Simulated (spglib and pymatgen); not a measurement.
Space group C2/m (No. 12); a = 15.261 Å, b = 3.703 Å, c = 10.658 Å, α = γ = 90.00°, β = 123.42°

| atom | site | symmetry | x | y | z |
|---|---|---|---|---|---|
| Nb | 4i | m | 0.3336 | 0.0000 | 0.1187 |
| Nb | 4i | m | 0.2439 | 0.0000 | 0.3739 |
| Te | 4i | m | 0.0890 | 0.5000 | 0.3224 |
| Te | 4i | m | 0.1288 | 0.0000 | 0.0436 |
| Te | 4i | m | 0.1229 | 0.0000 | 0.6492 |

**Question.** Decompose the zone-centre vibrations into irreducible representations and say which are IR or Raman active.

**Answer.** Point group 2/m, 10 atoms in the primitive cell, 30 modes. Γ = 10Ag + 5Bg + 5Au + 10Bu. Acoustic: Au + 2Bu. IR active: 4Au + 8Bu. Raman active: 10Ag + 5Bg. Silent: none. (Labels as in phonopy's character tables, standard setting.)

Coordinates from mp-570451 of the Materials Project (computed, not measured). (spglib and pymatgen; tolerance 0.01 Å.)
